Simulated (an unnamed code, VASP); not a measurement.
**AsN in two plane-wave programs**

One calculation is typed for both programs; each brings its own data sets. How far apart do they land? The cell is taken from a series of runs on this material, whose earlier steps may have relaxed, scaled, displaced or heated it; both programs get it as it stands.

Calculated with the unnamed code; plane waves, with VASP 6.6.1 beside it; PBE.

## (1) Starting point

The cell holds 2 atoms: 1 As and 1 N. Cell: a = 2.966 Å, b = 2.966 Å, c = 25.879 Å, α = 90.0°, β = 90.0°, γ = 60.0°. Vacuum lies along c.

As a file:

```
As N
1.0
     2.96583    0.00000    0.00000
     1.48292    2.56849    0.00000
     0.00000    0.00000   25.87928
As N
1 1
Cartesian
  2.9658 1.7123 9.0820
  0.0000 0.0000 8.1317
```

## (2) VASP: single point, PBE

A single point takes one fixed geometry, so differences don't come from the geometry; what else differs is listed under the comparison.

Lines of VASP's logs that name or quote its potential files are left out.

INCAR reads:

```
SYSTEM = AsN
PREC = Accurate
ENCUT = 520
EDIFF = 1E-06
NELM = 120
ISMEAR = -1
SIGMA = 0.05
LREAL = .FALSE.
ALGO = Normal
GGA = PE
NBANDS = 11
LORBIT = 11
LWAVE = .FALSE.
LCHARG = .FALSE.
ISIF = 2
LDIPOL = .TRUE.
IDIPOL = 3
DIPOL = 0.5 0.5 0.333
LVHAR = .TRUE.
LASPH = .TRUE.
GGA_COMPAT = .FALSE.
EFERMI = MIDGAP
NELMDL = -8
```

POSCAR reads:

```
AsN
1.0
    2.9658337853     -0.0000000027      0.0000000000
    1.4829168950      2.5684874001      0.0000000000
    0.0000000000      0.0000000000     25.8792834006
As N
1 1
Direct
    0.6666666667      0.6666666667      0.3509363105
    0.0000000000      0.0000000000      0.3142146886
```

KPOINTS reads:

```
Automatic mesh
0
Gamma
10 10 1
0 0 0
```

Potentials, in the order of the species: As and N (PBE family, release 64).

Run with:

```
> mpirun -np 1 vasp_std
```

Numbers of over 12 decimals in the logs are rounded to 6 here.

What it wrote:

```text
[banner, memory and clock lines left out]
running    1 mpi-ranks, on    1 nodes
 distrk:  each k-point on    1 cores,    1 groups
 distr:  one band on    1 cores,    1 groups

 POSCAR found type information on POSCAR AsN
 POSCAR found :  2 types and       2 ions
 LDA part: xc-table for (Slater+PW92), standard interpolation
 POSCAR, INCAR and KPOINTS ok, starting setup
 FFT: planning ... GRIDC
 FFT: planning ... GRID_SOFT
 FFT: planning ... GRID
 WAVECAR not read
 entering main loop
       N       E                     dE             d eps       ncg     rms          rms(c)
DAV:   1     0.824290191048E+02    0.82429E+02   -0.32603E+03   308   0.617E+02
DAV:   2    -0.269470856444E+01   -0.85124E+02   -0.74197E+02   502   0.114E+02
DAV:   3    -0.131838933887E+02   -0.10489E+02   -0.10451E+02   426   0.607E+01
DAV:   4    -0.134134247604E+02   -0.22953E+00   -0.22926E+00   463   0.105E+01
DAV:   5    -0.134143652264E+02   -0.94047E-03   -0.94040E-03   450   0.525E-01
DAV:   6    -0.134143679225E+02   -0.26962E-05   -0.26961E-05   449   0.212E-02
DAV:   7    -0.134143679265E+02   -0.39549E-08   -0.39539E-08   465   0.102E-03
DAV:   8    -0.134143679265E+02    0.33651E-10   -0.13467E-12   472   0.349E-05    0.848E+00
DAV:   9    -0.119685150303E+02    0.14459E+01   -0.19989E+01   446   0.222E+01    0.404E+00
DAV:  10    -0.117752860497E+02    0.19323E+00   -0.23128E+00   417   0.796E+00    0.228E+00
DAV:  11    -0.117557035961E+02    0.19582E-01   -0.17154E-01   445   0.296E+00    0.303E-01
DAV:  12    -0.117554145473E+02    0.28905E-03   -0.84203E-03   442   0.572E-01    0.162E-01
DAV:  13    -0.117561159076E+02   -0.70136E-03   -0.18747E-03   455   0.285E-01    0.522E-02
DAV:  14    -0.117562664390E+02   -0.15053E-03   -0.15671E-04   397   0.893E-02    0.203E-02
DAV:  15    -0.117564674508E+02   -0.20101E-03   -0.77986E-05   398   0.493E-02    0.710E-03
DAV:  16    -0.117565882755E+02   -0.12082E-03   -0.25426E-05   441   0.236E-02    0.464E-03
DAV:  17    -0.117566765793E+02   -0.88304E-04   -0.14935E-05   386   0.151E-02    0.263E-03
DAV:  18    -0.117567386391E+02   -0.62060E-04   -0.17756E-05   412   0.130E-02    0.155E-03
DAV:  19    -0.117567562239E+02   -0.17585E-04   -0.14006E-06   437   0.432E-03    0.639E-04
DAV:  20    -0.117567666983E+02   -0.10474E-04   -0.67114E-07   385   0.280E-03    0.504E-04
DAV:  21    -0.117567725978E+02   -0.58995E-05   -0.23671E-07   388   0.164E-03    0.475E-04
DAV:  22    -0.117567733671E+02   -0.76928E-06   -0.22836E-08   389   0.717E-04
   1 F= -.11756773E+02 E0= -.11756773E+02  d E =-.929994E-09
```

Parts of OUTCAR (step 2):

```text
ion  position               nearest neighbor table
   1  0.667  0.667  0.351-   2 1.96   2 1.96   2 1.96
   2  0.000  0.000  0.314-   1 1.96   1 1.96   1 1.96

  LATTYP: Found a hexagonal cell.
 ALAT       =     2.9658337853
 C/A-ratio  =     8.7258036944

 Subroutine GETGRP returns: Found  6 space group operations
 (whereof  6 operations were pure point group operations)

The static configuration has the point symmetry C_3v.

 Found     14 irreducible k-points:

   k-points           NKPTS =     14   k-points in BZ     NKDIM =     14   number of bands    NBANDS=     11

   dimension x,y,z NGX =    24 NGY =   24 NGZ =  192
   dimension x,y,z NGXF=    48 NGYF=   48 NGZF=  384

   ENCUT  =  520.0 eV  38.22 Ry    6.18 a.u.   5.51  5.51 48.12*2*pi/ulx,y,z

   NELECT =      10.0000    total number of electrons

 k-points in reciprocal lattice and weights: Automatic mesh
   0.00000000  0.00000000  0.00000000       0.010
   0.10000000 -0.00000000  0.00000000       0.060
   0.20000000 -0.00000000  0.00000000       0.060
   0.30000000  0.00000000  0.00000000       0.060
   0.40000000  0.00000000  0.00000000       0.060
   0.50000000  0.00000000  0.00000000       0.030
   0.20000000  0.10000000  0.00000000       0.060
   0.30000000  0.10000000  0.00000000       0.120
   0.40000000  0.10000000  0.00000000       0.120
[...]
-0.40000000  0.20000000  0.00000000       0.060
  -0.40000000  0.30000000  0.00000000       0.060

 dipolmoment           0.000000      0.000000     -0.078200 electrons x Angstroem

 average (electrostatic) potential at core
       1 -59.8891       2 -73.4044

 E-fermi :  -4.0618

 k-point     1 :       0.0000    0.0000    0.0000
  band No.  band energies     occupation
      1     -22.8416      2.00000
      2     -12.7158      2.00000
      3      -6.6257      2.00000
      4      -6.6257      2.00000
      5      -5.4715      2.00000
      6      -2.4951      0.00000
      7       0.3446      0.00000
      8       1.0637      0.00000
      9       1.3388      0.00000
     10       1.3388      0.00000
    ...

 k-point     2 :       0.1000   -0.0000    0.0000
  band No.  band energies     occupation
      1     -22.6622      2.00000
      2     -12.6338      2.00000
      3      -7.6324      2.00000
      4      -6.8524      2.00000
      5      -5.3253      2.00000
      6      -1.8080      0.00000
      7       0.5116      0.00000
      8       0.7311      0.00000
      9       1.2994      0.00000
     10       1.5308      0.00000
    ...

 k-point     3 :       0.2000   -0.0000    0.0000
  band No.  band energies     occupation
      1     -22.1363      2.00000
      2     -12.5937      2.00000
      3      -9.2176      2.00000
      4      -7.3789      2.00000
      5      -5.1392      2.00000
      6      -1.5256      0.00000
      7       0.0698      0.00000
      8       1.3785      0.00000
      9       1.8745      0.00000
     10       1.9939      0.00000
    ...

  Total        0.1291244      0.1291244      0.0933382      0.0000000      0.0000000      0.0000000
  in kB        1.0494034      1.0494034      0.7585660      0.0000000      0.0000000      0.0000000
  external PRESSURE =       0.9524576 kB  Pullay stress =       0.0000000 kB

  energy-cutoff  :      520.00
  volume of cell :      197.14
      direct lattice vectors                 reciprocal lattice vectors
     2.965833785 -0.000000003  0.000000000     0.337173312 -0.194667103  0.000000000
     1.482916895  2.568487400  0.000000000     0.000000000  0.389334205  0.000000000
     0.000000000  0.000000000 25.879283401     0.000000000  0.000000000  0.038640946

 POSITION                                       TOTAL-FORCE (eV/Angst)
 -----------------------------------------------------------------------------------
      2.96583      1.71232      9.08198        -0.000000      0.000000      0.112309
      0.00000      0.00000      8.13165         0.000000     -0.000000     -0.112309
 -----------------------------------------------------------------------------------
    total drift:                               -0.000000     -0.000000      0.000125

  FREE ENERGIE OF THE ION-ELECTRON SYSTEM (eV)
  ---------------------------------------------------
  free  energy   TOTEN  =       -11.7567733671 eV

  energy  without entropy=      -11.7567733661  energy(sigma->0) =      -11.75677337

 vacuum level on the upper side and lower side of the slab         0.635         2.489

 total charge
# of ion       s       p       d       tot
------------------------------------------
    1        1.267   1.341   0.124   2.733
    2        1.299   2.337   0.000   3.637
--------------------------------------------------
tot          2.567   3.678   0.124   6.370

[... 3 further parts left out ...]
```

## (3) the unnamed code: single point, PBE

The unnamed code runs on its default PAW (the set named soft_2) files.

The same cell, functional, mesh and smearing now go to the unnamed code, which takes its cutoff from its data sets.

input.yaml reads:

```yaml
crystal:
  lattice:
    - [2.9658337853, -2.7e-09, 0.0]
    - [1.482916895, 2.5684874001, 0.0]
    - [0.0, 0.0, 25.8792834006]
  atoms:
    - { symbol: As, position: [0.6666666667, 0.6666666667, 0.3509363105] }
    - { symbol: "N", position: [0.0, 0.0, 0.3142146886] }
  periodic: [true, true, false]
kpoints:
  mp_grid: { grid: [10, 10, 1] }
  band_path:
    path:
      - [0.0, 0.0, 0.0]
      - [0.0, -0.5, 0.0]
      - [0.33333333, -0.33333333, 0.0]
      - [0.0, 0.0, 0.0]
    npoints: 20
scf:
  occupations: { method: fermi_dirac, width: 0.05 }
  n_extra_bands: 6
hamiltonian:
  xc: pbe
  pseudopotentials: { kind: paw }
output:
  forces: true
  stress: true
  populations: true
  write_bands: true
```

Run with:

```
> dft run input.yaml --threads 4 --pin off --max-ram 8192MiB --backend cpu --events-out ev --progress --plain --runs-dir out
```

What it wrote:

```text
scf.n_extra_bands = 6 over 10 filled bands (N_el = 20.0): the run solves 16 bands
Engine: dft, x86_64-unknown-linux-gnu
Pseudopotentials: kind: paw
Pseudopotential: As, paw, valence charge 15, recommended cutoff 420 eV (normal), As.paw
Pseudopotential: N, paw, valence charge 5, recommended cutoff 420 eV (normal), N.paw
Functional definition: PBE
  parameter kappa = 0.804
  parameter beta = 0.066725
  exchange = pbe_x(kappa = kappa, mu = beta*pi^2/3)
  correlation = pbe_c(beta = beta)
Crystal: 2 atoms, lattice volume = 197.141 Å³
Basis set: ecut = 420 eV, 3783 PW (Γ), exchange–correlation on 40×40×360 points (8 copies of the dense FFT grid, shifted against one another)
Bands: 16, of which v1, the nominal top of the filled ones, is band 10 counted from 1 (9 counted from 0)
Symmetry: 6 space group operations
Space group: P3m1 (ITA 156), of the structure as read, at distance tolerance 5.8e-5 Å
k-points: 14 of 100 (time reversal used)
Non-local potential: As, projectors of the file, l = 0: 2, l = 1: 2, l = 2: 3, l = 3: 1
Non-local potential: N, projectors of the file, l = 0: 2, l = 1: 2, l = 2: 1
PAW form: soft (Blöchl's): semilocal exchange-correlation on the pseudo side does not see the compensation charge
PAW one-centre angular grid: As, 590 points (default); XC on 64 Gauss nodes
PAW one-centre angular grid: N, 110 points (default); XC on 64 Gauss nodes
Initial density: superposition of atomic densities (neutral atoms: chi_scale 0, normalization atom), corrected by the library's trained network
Initial wavefunctions: pseudopotential atomic-orbital guess
Functional: x = pbe(κ = 0.804, μ = 0.219515), c = pbe(β = 0.066725)
SCF iter   1: F=—  HF=-5238.860134 eV  |F-HF|=—  |Δ(HF+E_count)|=         —  Δρ=2.36e-3  dr2=1.21e-2  ethr=1.77e-3  ⟨swp⟩=10.6  Hψ=1791  notcnv=0  defer=3
preconditioner: auto → none  [insulator: Δε(μ)=2.045 eV  Ē_g=13.591 eV  σ=0.050 eV  W_gap=1.00  n_scr=14 (ndim 8)  ℏωp=8.4 eV  f_vac=0.815  D(μ)=0.00/eV (n_scr^D=0)  ε∞_Penn≈1.4]
SCF iter   2: F=—  HF=-5238.858974 eV  |F-HF|=—  |Δ(HF+E_count)|=   1.16e-3  Δρ=9.46e-4  dr2=2.08e-3  ethr=6.03e-5  ⟨swp⟩=3.8  Hψ=624  notcnv=0  defer=22
SCF iter   3: F=—  HF=-5238.860364 eV  |F-HF|=—  |Δ(HF+E_count)|=   1.39e-3  Δρ=1.02e-3  dr2=5.97e-3  ethr=1.04e-5  ⟨swp⟩=3.1  Hψ=375  notcnv=0  defer=22  recentre
SCF iter   4: F=—  HF=-5238.859656 eV  |F-HF|=—  |Δ(HF+E_count)|=   7.08e-4  Δρ=3.29e-4  dr2=2.56e-4  ethr=1.04e-5  ⟨swp⟩=2.6  Hψ=324  notcnv=0  defer=22
SCF iter   5: F=—  HF=-5238.859873 eV  |F-HF|=—  |Δ(HF+E_count)|=   2.17e-4  Δρ=6.24e-5  dr2=5.04e-6  ethr=1.28e-6  ⟨swp⟩=2.9  Hψ=359  notcnv=0  defer=22
SCF iter   6: F=—  HF=-5238.859897 eV  |F-HF|=—  |Δ(HF+E_count)|=   2.43e-5  Δρ=2.03e-5  dr2=5.66e-7  ethr=2.52e-8  ⟨swp⟩=3.6  Hψ=410  notcnv=0  defer=22
SCF iter   7: F=-5238.859898 eV  HF=-5238.859898 eV  |F-HF|=7.07e-9  |Δ(HF+E_count)|=   1.12e-6  Δρ=2.64e-6  dr2=9.32e-9  ethr=5.00e-10  ⟨swp⟩=19.7  Hψ=1674  notcnv=0
SCF 1 converged in 7 iterations: F = -5238.859898 eV  dr2 = 9.32e-9
  greatest PAW one-centre occupation: 0.999 electrons in one spin orbital (limit 2), on the As atom at site 0 (counted from 0), in its partial waves of l = 2
NSCF: frozen V_eff on 61 k-points
SCF converged after 7 iterations
Free energy (F): -5238.859898 eV
Harris-Foulkes:  -5238.859898 eV  (|F-HF|=7.07e-9)
Internal energy: -5238.859898 eV  (E = F + TS)
E sigma→0 (E₀):  -5238.859898 eV
Fermi energy:    -5.613002 eV
--- Per-component energies (eV) ---
  E_band       = -554.410089
  E_kinetic    = 229.926316
  E_local      = -29018.708124  (includes V_loc(G=0)·N_el)
  E_nonlocal   = -623.002377
  E_hartree    = 14399.610772
  E_xc         = -138.264075
  E_vxc        = -154.184416  (∫ρ·V_xc dr)
  E_paw        = -1962.597824  (= ΣΔE_a)
  E_vpaw       = 212.337075  (= ΣTr[D̂ρ^β])
  E_aug_tail   = 0.000094  (compensation charges beyond the density's cutoff)
  E_ewald      = 11874.175320
  E_smearing   = -0.000000  (= −TS)
  E_closure    = -0.000000  (closes the sum)
  Σ components = -5238.859898   (vs F -5238.859898, Δ=0.00e0)
--- Forces (eV/Å), atoms counted from 1 ---
  atom   1  As     0.00000000    -0.00000000    -0.00022031
  atom   2  N     -0.00000000    -0.00000000     0.00022620
  max |Σ_I F_I| component: 5.89e-6 eV/Å
--- 2D stress c σ (N/m, compression-positive) ---
       -0.007844      -0.000000      -0.000000
       -0.000000      -0.007844       0.000000
        0.000000       0.000000       0.000000
  P = ½ c Tr σ = -0.0078 N/m
--- Band table (eV; the first three rows and the last of 14) ---
  k-point 0: bands = [... 6 lower, -14.2913, -8.1608, -8.1608, -7.0276, -4.0286, -1.2284 (-1.2375°), -0.2523, -0.2094, ... 2 higher]
  k-point 1: bands = [... 6 lower, -14.2087, -9.1643, -8.3875, -6.8838, -3.3436, -1.0538 (-1.0586°), -0.8240 (-0.8323°), -0.0193, ... 2 higher]
  k-point 2: bands = [... 6 lower, -14.1623, -10.7514, -8.9141, -6.7005, -3.0666, -1.4841 (-1.4841°), -0.1852 (-0.2023°), 0.3210, ... 2 higher]
  k-point 13: bands = [... 6 lower, -16.8138, -12.9652, -9.2251, -7.7818, -3.7896, -1.3304, 0.9155, 3.9779 (3.9778°), ... 2 higher]
  ° read free of the cell's end (the report's vacuum.weakly_bound_levels)
--- Löwdin populations: 2 sites ---
  site symbol       q [e]
     0     As     14.2426
     1      N      5.6309
  spilling = 0.006328 (of n_electrons = 20.000000)
```

The job ended after 2.5 s (4 threads of Intel Xeon Platinum 8488C (Sapphire Rapids), shared host; peak memory 0.58 GiB).

In the SCF lines HF is the Harris–Foulkes energy and dr2 the Hartree energy of the density residual, in eV; the loop may stop once dr2 is under the threshold and the program's other checks hold. Hψ counts applications of the Hamiltonian.

## (4) Side by side

Known differences besides the potentials themselves: the unnamed code cuts the interaction across the vacuum, VASP repeats the sheet with a dipole correction (LDIPOL); the data sets hold 20 valence electrons in the unnamed code (on its default PAW (the set named soft_2) files) and 10 in VASP; the cutoff is 420 eV in the unnamed code and 520 eV in VASP. Total energies have different zeros and are not compared.

Compared:

```
              quantity  unnamed  VASP  difference
gap on the k mesh (eV)   1.996  1.971      +0.025
```

Forces (eV/Å; atoms numbered as in POSCAR):

```
atom      unnamed x, y, z          VASP x, y, z
 As1  0.000, 0.000, 0.000   0.000, 0.000, 0.112
  N2  0.000, 0.000, 0.000  0.000, 0.000, -0.112
```

The forces differ by 65 meV/Å r.m.s., where the r.m.s. force is 0.000 eV/Å in the unnamed code and 0.065 eV/Å in VASP: the atoms lie near their places of rest in the unnamed code, so a percentage would say little (all taken over all components). A gap on the mesh is an upper bound, since the band edges may lie between its points. Where the cell holds vacuum, a pressure given here is an average over it and none of the material.

## (5) Further runs

Further runs change the set-up of one program: the unnamed code's method, potentials or start, or VASP's data sets, cutoff or form of LDA. The table gives the unnamed code less VASP for each quantity, since a change that brings one quantity closer may part another.

```
                               run  r.m.s. force difference (meV/Å)  gap on the k mesh (eV)
                          as above                               65                   0.025
VASP with the data sets As_d and N                             0.57                   0.015
```

## (6) Summary of results

- r.m.s. force difference (single point, PBE): 65 meV/Å

The r.m.s. force difference is 65 meV/Å (single point, PBE), beyond the 12 meV/Å picked in this series as the mark of a large difference. The data sets hold unlike numbers of valence electrons (20 in the unnamed code and 10 in VASP), so part of the differences may come from the potentials. Single point, PBE, VASP with the data sets As_d and N: r.m.s. force difference goes from 65 to 0.57 meV/Å; the difference in gap on the k mesh goes from 0.025 to 0.015 eV. How closely two codes agree says nothing of how well the functional describes the real material.

[Lines on the potential files, build, host, timing and source positions are cut from VASP's logs without a mark.]

[Logs are printed without paths, hosts, clocks, repeated set-up lines and the standing remarks that a program may print on its own settings, such as how far it seeks lower states.]

[Hosts, paths, dates, database ids (printed as entryN), source tags and the programs' standing remarks are cut or masked in the printed files.]

[VASP runs that did not converge can be left out without a line of their own.]
